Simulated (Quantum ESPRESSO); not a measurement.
Output of a Quantum ESPRESSO run (abridged):

```
     Message from routine setup:
     using ibrav=0 with symmetry is DISCOURAGED, use correct ibrav instead
     G-vector sticks info
     --------------------
     sticks:   dense  smooth     PW     G-vecs:    dense   smooth      PW
     Sum         583     583    187                 9257     9257    1639

     bravais-lattice index     =            0
     lattice parameter (alat)  =       7.2353  a.u.
     unit-cell volume          =     267.8315 (a.u.)^3
     number of atoms/cell      =            2
     number of atomic types    =            1
     number of electrons       =         8.00
     number of Kohn-Sham states=            8
     kinetic-energy cutoff     =      40.0000  Ry
     charge density cutoff     =     160.0000  Ry
     scf convergence threshold =      1.0E-11
     mixing beta               =       0.5000
     number of iterations used =            8  plain     mixing
     Exchange-correlation= PBESOL
                           (   1   4  10   8   0   0   0)

     crystal axes: (cart. coord. in units of alat)
               a(1) = (   0.000000   0.707107   0.707107 )
               a(2) = (   0.707107   0.000000   0.707107 )
               a(3) = (   0.707107   0.707107   0.000000 )

     reciprocal axes: (cart. coord. in units 2 pi/alat)
               b(1) = ( -0.707107  0.707107  0.707107 )
               b(2) = (  0.707107 -0.707107  0.707107 )
               b(3) = (  0.707107  0.707107 -0.707107 )

     ./Si.upf
     Pseudo is Norm-conserving + core correction, Zval =  4.0
     Using radial grid of 1510 points,  6 beta functions with:

     atomic species   valence    mass     pseudopotential
     Si                4.00    28.08500     Si( 1.00)

      6 Sym. Ops. (no inversion) found

   Cartesian axes

     site n.     atom                  positions (alat units)
         1        Si     tau(   1) = (   0.0075392   0.0075392   0.0075392  )
         2        Si     tau(   2) = (   0.3535534   0.3535534   0.3535534  )

   Crystallographic axes

     site n.     atom                  positions (cryst. coord.)
         1        Si     tau(   1) = (  0.0053310  0.0053310  0.0053310  )
         2        Si     tau(   2) = (  0.2500000  0.2500000  0.2500000  )

     number of k points=    65  Fermi-Dirac smearing, width (Ry)=  0.0007
                       cart. coord. in units 2pi/alat
        k(    1) = (   0.0000000   0.0000000   0.0000000), wk =   0.0039062
        k(    2) = (   0.0883883   0.0883883  -0.0883883), wk =   0.0234375
        k(    3) = (   0.1767767   0.1767767  -0.1767767), wk =   0.0234375
   [... 62 lines left out ...]

     Dense  grid:     9257 G-vectors     FFT dimensions: (  30,  30,  30)

     Initial potential from superposition of free atoms

     starting charge       7.9988, renormalised to       8.0000

     Self-consistent Calculation

     iteration #  1     ecut=    40.00 Ry     beta= 0.50
     Davidson diagonalization with overlap

---- Real-time Memory Report at c_bands before calling an iterative solver
            53 MiB given to the printing process from OS
            19 MiB allocation reported by mallinfo(arena+hblkhd)
------------------
     ethr =  1.00E-02,  avg # of iterations =  4.7

     Threshold (ethr) on eigenvalues was too large:
     Diagonalizing with lowered threshold

     Davidson diagonalization with overlap

---- Real-time Memory Report at c_bands before calling an iterative solver
            55 MiB given to the printing process from OS
            20 MiB allocation reported by mallinfo(arena+hblkhd)
------------------
     ethr =  6.52E-04,  avg # of iterations =  1.7

     total energy              =     -16.92478080 Ry
     estimated scf accuracy    <       0.05587132 Ry

     iteration #  2     ecut=    40.00 Ry     beta= 0.50
     Davidson diagonalization with overlap

---- Real-time Memory Report at c_bands before calling an iterative solver
            58 MiB given to the printing process from OS
            22 MiB allocation reported by mallinfo(arena+hblkhd)
------------------
     ethr =  6.98E-04,  avg # of iterations =  1.1

     total energy              =     -16.92384530 Ry
     estimated scf accuracy    <       0.00890424 Ry

     iteration #  3     ecut=    40.00 Ry     beta= 0.50
     Davidson diagonalization with overlap

---- Real-time Memory Report at c_bands before calling an iterative solver
            58 MiB given to the printing process from OS
            22 MiB allocation reported by mallinfo(arena+hblkhd)
------------------
     ethr =  1.11E-04,  avg # of iterations =  2.7

     total energy              =     -16.92433881 Ry
     estimated scf accuracy    <       0.00014030 Ry

   [... 3 blocks of this kind left out ...]

     iteration #  7     ecut=    40.00 Ry     beta= 0.50
     Davidson diagonalization with overlap

---- Real-time Memory Report at c_bands before calling an iterative solver
            59 MiB given to the printing process from OS
            23 MiB allocation reported by mallinfo(arena+hblkhd)
------------------
     ethr =  3.21E-11,  avg # of iterations =  2.4

     total energy              =     -16.92436335 Ry
     estimated scf accuracy    <          3.7E-11 Ry

     iteration #  8     ecut=    40.00 Ry     beta= 0.50
     Davidson diagonalization with overlap

---- Real-time Memory Report at c_bands before calling an iterative solver
            59 MiB given to the printing process from OS
            24 MiB allocation reported by mallinfo(arena+hblkhd)
------------------
     ethr =  4.62E-13,  avg # of iterations =  3.8

     End of self-consistent calculation

          k = 0.0000 0.0000 0.0000 (  1139 PWs)   bands (ev):

    -5.7808   5.9997   6.4154   6.4154   8.7029   8.7029   8.9556   9.6599

     occupation numbers
     1.0000   1.0000   1.0000   1.0000   0.0000   0.0000   0.0000   0.0000

          k = 0.0884 0.0884-0.0884 (  1155 PWs)   bands (ev):

    -5.5756   4.7009   5.7913   6.1097   8.6936   9.1157   9.3489  11.0116

     occupation numbers
     1.0000   1.0000   1.0000   1.0000   0.0000   0.0000   0.0000   0.0000

   [... 63 blocks of this kind left out ...]

     the Fermi energy is     6.5806 ev

!    total energy              =     -16.92436335 Ry
     estimated scf accuracy    <          1.6E-12 Ry
     smearing contrib. (-TS)   =      -0.00000000 Ry
     internal energy E=F+TS    =     -16.92436335 Ry

     The total energy is F=E-TS. E is the sum of the following terms:
     one-electron contribution =       5.01045039 Ry
     hartree contribution      =       1.06843417 Ry
     xc contribution           =      -6.15924206 Ry
     ewald contribution        =     -16.84400584 Ry

     convergence has been achieved in   8 iterations

     Forces acting on atoms (cartesian axes, Ry/au):

     atom    1 type  1   force =    -0.01655258   -0.01655258   -0.01655258
     atom    2 type  1   force =     0.01655258    0.01655258    0.01655258

     Total force =     0.040545     Total SCF correction =     0.000000

          total   stress  (Ry/bohr**3)                   (kbar)     P=        9.73
   0.00006616   0.00008665   0.00008665            9.73       12.75       12.75
   0.00008665   0.00006616   0.00008665           12.75        9.73       12.75
   0.00008665   0.00008665   0.00006616           12.75       12.75        9.73

   JOB DONE.
```

Q: Reconstruct the input of this run.

A: Other spellings and defaults could give the same log, and not every line can be read from it. The input that was run (DFT, PBEsol, plane waves, PseudoDojo standard norm-conserving (PBESOL) pseudopotentials):

```fortran
&control
    calculation = 'scf',
    prefix = 'Si',
    outdir = './out',
    pseudo_dir = './',
    verbosity = 'high',
    tprnfor = .true.,
    tstress = .true.,
/
&system
    ibrav = 0,
    nat = 2,
    ntyp = 1,
    ecutwfc = 40,
    occupations = 'smearing',
    smearing = 'fd',
    degauss = 0.000734986,
/
&electrons
    conv_thr = 1.0e-11,
    mixing_beta = 0.5,
/
ATOMIC_SPECIES
Si    28.0850  Si.upf
ATOMIC_POSITIONS crystal
Si    0.0053310000    0.0053310000    0.0053310000
Si    0.2500000000    0.2500000000    0.2500000000
K_POINTS automatic
8 8 8  0 0 0
CELL_PARAMETERS angstrom
   0.0000000000     2.7073540000     2.7073540000
   2.7073540000     0.0000000000     2.7073540000
   2.7073540000     2.7073540000     0.0000000000
```

The starting cell has typed, rounded lattice constants, without a prior relaxation at this level. Its lattice was rescaled by up to half a per cent. One atom was moved a little off its site on purpose.
